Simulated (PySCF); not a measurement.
Gas-phase reaction: 2 CH₂NH + C₄H₈ (isobutene) ⇌ 2 HNC + 2 C₂H₆

Computed with PySCF and rigid-rotor harmonic-oscillator thermochemistry at 1 bar. † marks an energy on the PBE0/def2-TZVP geometry and frequencies. All species are closed-shell singlets. CH₂NH: computed as isolated molecules; such fragments, hydroxides, amides, oligomers or adducts are transient or little studied in the gas.

M06-2X/def2-TZVP† gives ΔH°(298 K) = 41 kJ.

### Question
What do PBE0/def2-SVP†, ωB97M-V/def2-TZVP†, LDA/def2-TZVP† give?

### Answer
PBE0/def2-SVP†: 80 kJ; ωB97M-V/def2-TZVP†: 42 kJ; LDA/def2-TZVP†: 135 kJ. For scale, ΔH°(298 K) is 41 kJ at this level, 42 kJ at ωB97M-V/def2-TZVP†, and runs from -16 to 175 kJ over the 19 levels computed.
